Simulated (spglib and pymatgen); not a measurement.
Space group C2/m (No. 12); a = 10.9873 Å, b = 7.6542 Å, c = 6.5615 Å, α = γ = 90.00°, β = 120.72°

```json
[
 {"atom": "Fe", "site": "8j", "symmetry": "1", "x": "0.1422", "y": "0.3343", "z": "0.3734"},
 {"atom": "Fe", "site": "4i", "symmetry": "m", "x": "0.2633", "y": "0.5000", "z": "0.2050"},
 {"atom": "Fe", "site": "4i", "symmetry": "m", "x": "0.1354", "y": "0.0000", "z": "0.3366"},
 {"atom": "Fe", "site": "4h", "symmetry": "2", "x": "0.5000", "y": "0.3350", "z": "0.5000"},
 {"atom": "Fe", "site": "2b", "symmetry": "2/m", "x": "0.0000", "y": "0.5000", "z": "0.0000"},
 {"atom": "Mo", "site": "8j", "symmetry": "1", "x": "0.3844", "y": "0.3019", "z": "0.0395"},
 {"atom": "Mo", "site": "4i", "symmetry": "m", "x": "0.3802", "y": "0.0000", "z": "0.2846"},
 {"atom": "C", "site": "8j", "symmetry": "1", "x": "0.3009", "y": "0.2584", "z": "0.3067"},
 {"atom": "C", "site": "2a", "symmetry": "2/m", "x": "0.0000", "y": "0.0000", "z": "0.0000"}
]
```

Task: List the strongest reflections for Cu Kα radiation (λ = 1.54184 Å).

Result: Simulated powder pattern, Cu Kα, λ = 1.54184 Å (kinematic, ideal powder, no thermal factors, no anomalous dispersion; the 30 strongest lines at most, above 1 %, up to 2θ = 90°):

```csv
2θ (°),d (Å),I/Imax (%),hkl
28.18,3.167,9.5,(021)
36.17,2.484,15,(-2 2 2)
36.48,2.463,22,(130)
38.11,2.361,34,(400)
39.52,2.280,18,(112)
39.70,2.270,55,(022)
40.58,2.223,38,(-4 2 1)
41.05,2.199,38,(311)
41.93,2.155,46,(131)
42.39,2.132,34,(-4 2 2)
43.22,2.093,20,(-3 1 3)
43.24,2.092,100,(-3 3 1)
43.60,2.076,59,(-4 0 3)
43.68,2.072,25,(-5 1 1)
45.08,2.011,36,(202)
45.55,1.991,39,(-1 3 2)
47.52,1.914,10,(040)
48.23,1.887,26,(-2 2 3)
48.41,1.880,17,(003)
49.87,1.828,12,(-6 0 2)
54.75,1.677,15,(421)
68.08,1.377,10,(-3 3 4)
70.55,1.335,23,(531)
74.36,1.276,11,(060)
76.01,1.252,9.9,(-3 5 3)
76.33,1.248,9.5,(-5 5 1)
76.84,1.241,11,(-4 2 5)
78.17,1.223,27,(-7 3 4)
81.52,1.181,10,(800)
83.38,1.159,20,(134)
```

Structure: Materials Project mp-571055, relaxed with DFT. Worked out with spglib and pymatgen to 0.01 Å.
